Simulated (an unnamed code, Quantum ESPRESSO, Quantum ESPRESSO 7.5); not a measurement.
# 1T-GeClBr, 1 layer: biaxial strain by an ASE script

How do the band edges of 1T-GeClBr, 1 layer move against the vacuum when the sheet is stretched?

Method: plane-wave DFT, PBE, GBRV ultrasoft pseudopotentials (geometry by the unnamed code with PAW datasets; geometry under PBE), in Quantum ESPRESSO 7.5.

This is a report of a sequence of runs, with most program output left out.

## Step 1: Starting point

The cell holds 3 atoms: 1 Br, 1 Ge and 1 Cl. Its edges and angles: a = 3.164 Å, b = 3.164 Å, c = 17.684 Å, α = 90.0°, β = 90.0°, γ = 120.0°. It derives from GeClBr. Vacuum lies along c.

This sheet is a model structure: its symmetry is held, and its stability is not tested here.

## Step 2: Relaxation with the unnamed code

A relaxation in the unnamed code fixes the structure of this slab for the runs on it.

Contents of input.yaml:

```yaml
crystal:
  lattice:
    - [3.16364, 0.0, 0.0]
    - [-1.58182, 2.7397926084, 0.0]
    - [0.0, 0.0, 17.6844938982]
  atoms:
    - { symbol: Br, position: [0.6666666667, 0.3333333333, 0.4241003471] }
    - { symbol: Ge, position: [0.0, 0.0, 0.5086068316] }
    - { symbol: Cl, position: [0.3333333333, 0.6666666667, 0.5758996529] }
kpoints:
  mp_grid: { grid: [12, 12, 1] }
hamiltonian:
  xc: pbe
scf:
  occupations: { method: fermi_dirac, width: 0.05 }
  convergence: { dr2_threshold: 1.0e-08 }
efield:
  axis: 3
  dipole_correction: true
  ramp_position: 0.97
  ramp_width: 0.04
relax:
  f_tol: 0.01
  cell: { fix: [c, alpha, beta] }
output:
  write_potential: true
  write_density: true
  volumetric_format: npy
```

The run is started by

```bash
$ dft run input.yaml --threads 2 --pin off --max-ram 4096MiB --backend cpu --events-out ev --progress --plain --runs-dir out
```

Run time: 29 s. Hardware: 2 threads of Arm Neoverse V2, shared host; peak memory 0.53 GiB.

The steps of the relaxation:

```
step  energy less that of the first step (eV)  largest force component (eV/Å)  pressure (GPa)  volume (Å³)
   1                                   0.0000                          7.0647           22.57       153.28
   2                                  -3.3536                          3.8897           11.39       167.27
   3                                  -4.8278                          1.2134            4.82       183.22
   4                                  -5.2860                          0.3794            2.11       200.32
   5                                  -5.4530                          0.0878            0.47       217.74
   6                                  -5.4642                          0.0170           -0.06       224.07
   7                                  -5.4643                          0.0054           -0.05       223.69
  8*                                  -5.5666                          0.0051            0.64       223.69
   9                                  -5.6098                          0.0175            0.34       233.59
  10                                  -5.6265                          0.0005            0.03       244.35
  11                                  -5.6267                          0.0003            0.00       245.66
 12*                                  -5.6273                          0.0003            0.00       245.66
```

Relaxation steps marked * repeat the geometry before them on a plane-wave basis chosen anew for their cell, so energy and pressure can jump there.

Forces are held to the 6 operations that the run works with; a distortion that breaks them can't arise in this run.

```csv
cell as run,before,after,change
a (Å),3.164,4.005,+26.6 %
b (Å),3.164,4.005,+26.6 %
```

The atoms that moved most (Å, along periodic axes as changes of fractional coordinates times the final cell, across vacuum about the mean position):

```csv
atom,dx,dy,dz,length
Cl3,0.000,0.000,0.207,0.207
Br1,0.000,0.000,-0.179,0.179
Ge2,0.000,0.000,-0.028,0.028
```

Final coordinates:

```xyz
3
Lattice="4.0050 0.0000 0.0000 -2.0025 3.4685 0.0000 0.0000 0.0000 17.6845" Properties=species:S:1:pos:R:3
Br    2.0025    1.1562    7.3210
Ge    0.0000    0.0000    8.9663
Cl    0.0000    2.3123   10.3917
```

Numbers from this step:

| Property | Result |
| --- | --- |
| free energy | -8159.6841 eV |
| Fermi energy | -2.118 eV |
| gap by band count | 2.529 eV |
| symmetry operations | 6 |
| dipole along the normal | -0.02141 e·Å |
| vacuum level at the upper face over a Fermi level inside the gap | 5.639 eV |
| vacuum level at the lower face over a Fermi level inside the gap | 5.360 eV |

## Step 3: Running the series

Under ESM bc1 levels count from the vacuum, or from the mean of the two vacuum levels where the sheet has a dipole, so band edges at unlike strains can be compared.

Level of this step: plane-wave DFT, PBE, GBRV ultrasoft pseudopotentials (Quantum ESPRESSO 7.5).

Contents of run.py:

```python
import json
import numpy as np
from ase import Atoms
from ase.calculators.espresso import Espresso, EspressoProfile

profile = EspressoProfile(command='mpirun -n 2 pw.x -nk 2', pseudo_dir='../pseudo')
pseudopotentials = {'Br': 'br_pbe_v1.4.uspp.F.UPF', 'Cl': 'cl_pbe_v1.4.uspp.F.UPF', 'Ge': 'ge_pbe_v1.4.uspp.F.UPF'}
system = {'ecutwfc': 40, 'ecutrho': 200, 'occupations': 'smearing', 'smearing': 'fd', 'degauss': 0.002}


def calculator(name, kpts, **extra):
    data = dict(control=dict(tprnfor=True, verbosity='high', disk_io='none'),
                system=system | extra,
                electrons=dict(conv_thr=1e-09, mixing_beta=0.4, mixing_mode='plain',
                               electron_maxstep=100))
    return Espresso(profile=profile, directory=name, pseudopotentials=pseudopotentials, kpts=kpts, input_data=data)


def centre(atoms):
    z = atoms.positions[:, 2]
    atoms.positions[:, 2] -= (z.max() + z.min()) / 2  # ESM wants the slab about z = 0
    return atoms

sheet = Atoms(
    ['Br', 'Ge', 'Cl'],
    scaled_positions=[
        [0.6666666667, 0.3333333333, 0.4139794463],
        [0.0000000000, 0.0000000000, 0.5070128545],
        [0.3333333333, 0.6666666667, 0.5876145308]],
    cell=[
        [4.005049023564, 0.000000000000, 0.000000000000],
        [-2.002524511782, 3.468474197808, 0.000000000000],
        [0.000000000000, 0.000000000000, 17.684493898200]],
    pbc=True)

rows = []
for strain in [-0.03, -0.015, 0.0, 0.015, 0.03]:
    atoms = sheet.copy()
    atoms.set_cell(sheet.cell.array * [[1 + strain], [1 + strain], [1]], scale_atoms=True)
    atoms = centre(atoms)
    atoms.calc = calculator(f's{strain:+.3f}', (12, 12, 1), assume_isolated='esm', esm_bc='bc1', nbnd=18)
    energy = atoms.get_potential_energy()
    levels = np.array([atoms.calc.get_eigenvalues(kpt=i) for i in range(len(atoms.calc.get_ibz_k_points()))])
    top, bottom = levels[:, 13].max(), levels[:, 14].min()
    direct = (levels[:, 14] - levels[:, 13]).min()
    rows.append([strain, energy, top, bottom, direct])
    print(f'strain {strain:+.3f}: E = {energy:.5f} eV, valence top {top:.3f}, conduction bottom {bottom:.3f}, '
          f'gap {bottom - top:.3f}, least direct gap {direct:.3f} eV')

x, energy, top, bottom, direct = np.array(rows).T
area = np.linalg.norm(np.cross(*sheet.cell[:2]))
stiffness = np.polyfit(x, energy, 2)[0] / area * 16.0218  # C11 + C12, heights clamped
print(f'valence and conduction edges move by {np.polyfit(x, top, 1)[0]:.2f} and {np.polyfit(x, bottom, 1)[0]:.2f} eV per unit biaxial strain')
print(f'C11 + C12 with clamped heights: {stiffness:.1f} N/m')
json.dump(dict(rows=rows, stiffness=stiffness), open('result.json', 'w'))
```

The run is started by

```bash
$ OMP_NUM_THREADS=1 python run.py
```

Read from the output:

| Quantity | Value |
| --- | --- |
| biaxial stiffness | 52.99 N/m |

The band edge from the vacuum level by biaxial strain:

```
biaxial strain (%)  valence top (eV)  conduction bottom (eV)
             -3.00             -6.58                   -4.03
             -1.50             -6.73                   -4.18
              0.00             -6.85                   -4.32
              1.50             -6.95                   -4.44
              3.00             -7.04                   -4.56
```

Gap against biaxial strain:

```csv
biaxial strain (%),on the mesh (eV),least direct (eV)
-3.00,2.55,3.09
-1.50,2.55,3.09
0.00,2.53,3.08
1.50,2.50,3.06
3.00,2.48,3.04
```

The energy over the lowest by biaxial strain:

| biaxial strain (%) | energy over the lowest (meV) |
| --- | --- |
| -3.00 | 44.3 |
| -1.50 | 10.7 |
| 0.00 | 0 |
| 1.50 | 9.92 |
| 3.00 | 38.4 |

## Step 4: The script: RPBE, GBRV ultrasoft

Level of this step: plane-wave DFT, RPBE, GBRV ultrasoft pseudopotentials made under PBE (Quantum ESPRESSO 7.5). input_dft overrides the functional of the files.

run.py, as its differences from the input of step 3:

```diff
@@ -7,3 +7,3 @@
 pseudopotentials = {'Br': 'br_pbe_v1.4.uspp.F.UPF', 'Cl': 'cl_pbe_v1.4.uspp.F.UPF', 'Ge': 'ge_pbe_v1.4.uspp.F.UPF'}
-system = {'ecutwfc': 40, 'ecutrho': 200, 'occupations': 'smearing', 'smearing': 'fd', 'degauss': 0.002}
+system = {'ecutwfc': 40, 'ecutrho': 200, 'input_dft': 'rpbe', 'occupations': 'smearing', 'smearing': 'fd', 'degauss': 0.002}
```

The run is started by

```bash
$ OMP_NUM_THREADS=1 python run.py
```

Read from the output:

```
biaxial stiffness : 54.84 N/m
```

Band edge from the vacuum level against biaxial strain:

```csv
biaxial strain (%),valence top (eV),conduction bottom (eV)
-3.00,-6.48,-3.85
-1.50,-6.63,-4.00
0.00,-6.76,-4.14
1.50,-6.86,-4.27
3.00,-6.96,-4.39
```

The gap by biaxial strain:

```csv
biaxial strain (%),on the mesh (eV),least direct (eV)
-3.00,2.64,3.16
-1.50,2.64,3.16
0.00,2.62,3.16
1.50,2.59,3.14
3.00,2.57,3.12
```

The energy over the lowest by biaxial strain:

```csv
biaxial strain (%),energy over the lowest (meV)
-3.00,109
-1.50,50.0
0.00,14.3
1.50,0
3.00,4.91
```

## Step 5: Running the series, with ecutwcf = 40

Another try, with an input changed as a hurried user might.

Level of this step: plane-wave DFT, PBE, GBRV ultrasoft pseudopotentials (Quantum ESPRESSO 7.5).

run.py, as its differences from the input of step 3:

```diff
@@ -7,3 +7,3 @@
 pseudopotentials = {'Br': 'br_pbe_v1.4.uspp.F.UPF', 'Cl': 'cl_pbe_v1.4.uspp.F.UPF', 'Ge': 'ge_pbe_v1.4.uspp.F.UPF'}
-system = {'ecutwfc': 40, 'ecutrho': 200, 'occupations': 'smearing', 'smearing': 'fd', 'degauss': 0.002}
+system = {'ecutwfc': 40, 'ecutrho': 200, 'occupations': 'smearing', 'smearing': 'fd', 'degauss': 0.002, 'ecutwcf': 40}
 
@@ -14,3 +14,3 @@
                 electrons=dict(conv_thr=1e-09, mixing_beta=0.4, mixing_mode='plain',
-                               electron_maxstep=100))
+                               electron_maxstep=60))
     return Espresso(profile=profile, directory=name, pseudopotentials=pseudopotentials, kpts=kpts, input_data=data)
@@ -36,3 +36,3 @@
 rows = []
-for strain in [-0.03, -0.015, 0.0, 0.015, 0.03]:
+for strain in [-0.03, -0.015, 0.0]:
     atoms = sheet.copy()
```

The run is started by

```bash
$ OMP_NUM_THREADS=1 python run.py
```

The run ended with an error.

A key was misspelt on purpose.

The namelist reader stops at a key that the namelist doesn't hold; the line has to be put right or, where the proper key already stands in the input, deleted.

## Step 6: Worked from the printed numbers

Under equal strain ε in the plane, E = A (C11 + C12) ε². From the points at ±1.5 %: d²E/dε² = (10.69 + 9.92 − 2 × 0.00) meV / 0.015² = 92 eV, and 92/(2 × 13.891 Å²) × 16.02 = 53 N/m.

## Step 7: Summary of results

```
C11 + C12, heights clamped, PBE, GBRV ultrasoft                                                           : 53 N/m
gap on the mesh at zero strain, PBE, GBRV ultrasoft                                                       : 2.53 eV
valence top below the mean of the two vacuum levels at zero strain, PBE, GBRV ultrasoft                   : 6.85 eV
shift of the valence top per unit biaxial strain, PBE, GBRV ultrasoft                                     : -7.7 eV
shift of the conduction bottom per unit biaxial strain, PBE, GBRV ultrasoft                               : -8.9 eV
C11 + C12, heights clamped, RPBE, GBRV ultrasoft (made under PBE)                                         : 55 N/m
gap on the mesh at zero strain, RPBE, GBRV ultrasoft (made under PBE)                                     : 2.62 eV
valence top below the mean of the two vacuum levels at zero strain, RPBE, GBRV ultrasoft (made under PBE) : 6.76 eV
shift of the valence top per unit biaxial strain, RPBE, GBRV ultrasoft (made under PBE)                   : -7.9 eV
shift of the conduction bottom per unit biaxial strain, RPBE, GBRV ultrasoft (made under PBE)             : -9.0 eV
```

**Reading.** The sheet's biaxial stiffness comes to 53 N/m and its gap at zero strain to 2.53 eV (PBE, GBRV ultrasoft). From −3 % to +3 % the gap on the mesh goes from 2.55 to 2.48 eV; it is indirect at every strain. Heights are clamped under strain, which makes a sheet with several atomic planes too stiff. Zero strain is the PBE cell; under RPBE the energy is lowest near +1.8 %, so its stiffness is taken away from its own minimum. Semilocal gaps are too small. The sheet carries a dipole, so the two faces have unlike vacuum levels and the zero lies between them. Spin-orbit coupling is left out; depending on the atoms that carry the levels of interest, it can split and shift them by tens to hundreds of meV.

[Logs are printed without paths, hosts, clocks, repeated set-up lines and the standing remarks that a program may print on its own settings, such as how far it seeks lower states.]

[Hosts, paths, dates, database ids (printed as entryN), source tags and the programs' standing remarks are cut or masked in the printed files.]

[Maps of the electrostatic potential energy from the unnamed code leave out the sawtooth potential of an applied field or a dipole correction, so their vacuum need not be flat; planar profiles and work functions include it.]
